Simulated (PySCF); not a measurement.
Job for PySCF: R-BP86/6-31G* on C2H7AlO (SMILES [CH3][Al]([CH3])[OH]).

```python
from pyscf import gto, scf, dft, mp
from pyscf.data.elements import chemcore

mol = gto.M(
    atom='''
    C    -1.78774643   -0.10634986   -0.25460949
    Al    0.06313087    0.28011915    0.23728696
    C     1.60360133   -0.71553479   -0.43548843
    O     0.34607762    1.54021918    1.29597633
    H    -1.87237347   -0.92133201   -0.97676009
    H    -2.37560849   -0.37990274    0.62690449
    H    -2.27102927    0.77546143   -0.68553846
    H     1.31877613   -1.55656402   -1.07143198
    H     2.20888872   -1.10605653    0.38774994
    H     2.26142068   -0.06487672   -1.01997093
    H     0.50486232    2.25481691    1.89588166
    ''',
    basis='6-31g*',
    cart=True,
    charge=0, spin=0, verbose=3, max_memory=1800)
mf = dft.RKS(mol, xc='b88,p86')
mf.conv_tol = 1e-8
mf.max_cycle = 100
mf.kernel()
if not mf.converged:
    mf = mf.newton().run(mf.mo_coeff, mf.mo_occ)
```

Program output:

```
converged SCF energy = -398.127304762776
```

Self-consistency was reached.

Cost: about 7 core-seconds (a rough figure).
